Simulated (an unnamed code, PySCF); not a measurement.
Process, species as SMILES: C1[C@H]2C[C@@H]12 + 5 [H][H] (H2) → 4 C (CH4)
Structures are relaxed separately at B3LYP-D3(BJ)/def2-TZVP in the unnamed code.

Quantity: energy of full hydrogenation (enthalpy at 298 K, with B3LYP-D3(BJ) rigid-rotor harmonic-oscillator terms from PySCF), in kcal/mol. Cores are frozen in the correlated levels unless marked. Spin-orbit coupling is left out. No relativistic terms. Basis-set limits of correlation are two-point, X^-3; Hartree-Fock from the larger set. The bracket is a focal-point correction in the basis named.

From measured enthalpies of formation at 298 K: -123.2 kcal/mol (C1[C@H]2C[C@@H]12 51.9, G2/97 table; [H][H] (H2) 0.0, ATcT 1.112; C (CH4) -17.8, ATcT 1.112). It holds spin-orbit effects, which the calculations lack, and core correlation, which the frozen-core levels lack. This is an older compilation, not checked against later work.

```json
[
 {"level": "SVWN5/def2-TZVPD", "program": "unnamed code", "energy of full hydrogenation (kcal/mol)": "-125.2", "error against measurement": "-2.0"},
 {"level": "BLYP-D3(BJ)/def2-TZVPD", "program": "unnamed code + dftd3", "energy of full hydrogenation (kcal/mol)": "-122.6", "error against measurement": "0.6"},
 {"level": "revPBE-D3(BJ)/def2-TZVPD", "program": "unnamed code + dftd3", "energy of full hydrogenation (kcal/mol)": "-116.1", "error against measurement": "7.1"},
 {"level": "SCS-MP2/6-31G*", "program": "unnamed code", "energy of full hydrogenation (kcal/mol)": "-120.1", "error against measurement": "3.1"},
 {"level": "CCSD(T)/cc-pVDZ", "program": "PySCF", "energy of full hydrogenation (kcal/mol)": "-127.3", "error against measurement": "-4.1"},
 {"level": "CCSD(T)/cc-pVTZ", "program": "unnamed code", "energy of full hydrogenation (kcal/mol)": "-126.8", "error against measurement": "-3.6"},
 {"level": "RI-MP2/CBS(cc-pVTZ,cc-pVQZ)+[CCSD(T)-MP2]/cc-pVTZ", "program": "unnamed code", "energy of full hydrogenation (kcal/mol)": "-125.4", "error against measurement": "-2.2"}
]
```
